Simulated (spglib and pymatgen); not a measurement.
Pr$_{4}$S$_{3}$NCl$_{3}$: one structure

A powder of Pr₄S₃NCl₃ is hexagonal.

Simulated powder pattern, Cu Kα, λ = 1.54184 Å (kinematic, ideal powder, no thermal factors, no anomalous dispersion; the 18 strongest lines at most, above 1 %, up to 2θ = 90°):

```json
[
 {"2θ (°)": "10.83", "I/Imax (%)": "29"},
 {"2θ (°)": "21.75", "I/Imax (%)": "29"},
 {"2θ (°)": "25.30", "I/Imax (%)": "100"},
 {"2θ (°)": "25.69", "I/Imax (%)": "33"},
 {"2θ (°)": "31.71", "I/Imax (%)": "34"},
 {"2θ (°)": "33.90", "I/Imax (%)": "49"},
 {"2θ (°)": "35.40", "I/Imax (%)": "53"},
 {"2θ (°)": "38.14", "I/Imax (%)": "33"},
 {"2θ (°)": "39.05", "I/Imax (%)": "20"},
 {"2θ (°)": "45.05", "I/Imax (%)": "34"},
 {"2θ (°)": "46.33", "I/Imax (%)": "12"},
 {"2θ (°)": "46.56", "I/Imax (%)": "16"},
 {"2θ (°)": "53.02", "I/Imax (%)": "11"},
 {"2θ (°)": "58.70", "I/Imax (%)": "11"},
 {"2θ (°)": "62.85", "I/Imax (%)": "10"},
 {"2θ (°)": "64.94", "I/Imax (%)": "9.8"},
 {"2θ (°)": "73.66", "I/Imax (%)": "10.0"},
 {"2θ (°)": "84.07", "I/Imax (%)": "9.3"}
]
```

Task: Index the lines and give the lattice centring and cell parameters.

Result: Centring P, a = 9.4371 Å, b = 9.4371 Å, c = 6.9357 Å, α = 90.00°, β = 90.00°, γ = 120.00°. Lines: 10.83° (1 0 -1 0), 21.75° (2 0 -2 0), 25.30° (2 0 -2 1), 25.69° (0002), 31.71° (2 1 -3 1), 33.90° (2 0 -2 2), 35.40° (3 0 -3 1), 38.14° (2 2 -4 0), 39.05° (2 1 -3 2), 45.05° (2 0 -2 3), 46.33° (4 0 -4 1), 46.56° (2 2 -4 2), 53.02° (4 1 -5 1), 58.70° (3 3 -6 0), 62.85° (5 0 -5 2), 64.94° (5 1 -6 1), 73.66° (5 2 -7 1), 84.07° (5 3 -8 1)+(7 0 -7 1). The structure behind the pattern has space group P6₃mc (No. 186); the lines alone need not fix it.

The structure is the DFT-relaxed one (GGA, GGA+U or r2SCAN) of Materials Project entry mp-558143. Analysis: spglib and pymatgen, 0.01 Å.
